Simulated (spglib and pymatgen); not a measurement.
## Ho4CdCo structure problem

A powder of Ho$_{4}$CdCo is cubic.

Simulated powder pattern, Ag Kα, λ = 0.560885 Å (kinematic, ideal powder, no thermal factors, no anomalous dispersion; the 18 strongest lines at most, above 1 %, up to 2θ = 30°):

```
2θ (°)  I/Imax (%)
------  ----------
10.56           34
11.87           61
12.59          100
13.71           27
14.34          5.2
15.91          3.6
17.34          7.6
18.66          8.9
19.89           17
20.63           63
21.06           15
23.23          4.1
24.24           19
24.86          9.6
25.22          9.1
28.81          7.9
29.34           12
29.65           18
```

Q: What lattice and cell parameters give these lines?

A: Centring F, a = b = c = 13.2895 Å, α = β = γ = 90.00°. Lines: 10.56° (331), 11.87° (422), 12.59° (511)+(333), 13.71° (440), 14.34° (531), 15.91° (533), 17.34° (551)+(711), 18.66° (731)+(553), 19.89° (733), 20.63° (660)+(822), 21.06° (555)+(751), 23.23° (931), 24.24° (933)+(755), 24.86° (10 2 0)+(862), 25.22° (951)+(773), 28.81° (973)+(11 3 3), 29.34° (884)+(12 0 0), 29.65° (11 5 1)+(777). The structure behind the pattern has space group F-43m (No. 216); the lines alone need not fix it.

Structure: Materials Project mp-570404, relaxed with DFT. Worked out with spglib and pymatgen to 0.01 Å.
